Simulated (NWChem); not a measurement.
Isomers of C₃H₃F₃, each optimised at B3LYP/6-31G* with NWChem, gas phase unless a solvent is named. Flexible species stand in one conformer each, which need not be the lowest. Pople sets run with spherical d functions. Relative energies count from the lowest isomer at each level and are electronic, without zero-point energy, on those geometries.

A: C=C(C(F)F)F
B: C(=C/F)/C(F)F
C: FC(=C(F)F)C
D: C=CC(F)(F)F

### Question
Which isomer is lowest, and do the levels agree? Levels: B3LYP/6-31G*; PBE/def2-SVP; B3LYP/def2-SVP; PBE0/def2-SVP; r2SCAN/def2-SVP; BLYP/def2-SVP; M06-2X/def2-SVP.

### Answer
All put D lowest.
| quantity | A | B | C | D |
|---|---|---|---|---|
| relative energy, B3LYP/6-31G* (kcal/mol) | 13.9 | 14.1 | 17.2 | 0.0 |
| relative energy, PBE/def2-SVP (kcal/mol) | 13.7 | 13.2 | 15.1 | 0.0 |
| relative energy, B3LYP/def2-SVP (kcal/mol) | 13.8 | 13.4 | 17.4 | 0.0 |
| relative energy, PBE0/def2-SVP (kcal/mol) | 14.6 | 14.3 | 17.4 | 0.0 |
| relative energy, r2SCAN/def2-SVP (kcal/mol) | 14.4 | 15.0 | 18.2 | 0.0 |
| relative energy, BLYP/def2-SVP (kcal/mol) | 12.9 | 12.4 | 15.6 | 0.0 |
| relative energy, M06-2X/def2-SVP (kcal/mol) | 15.2 | 15.3 | 19.8 | 0.0 |
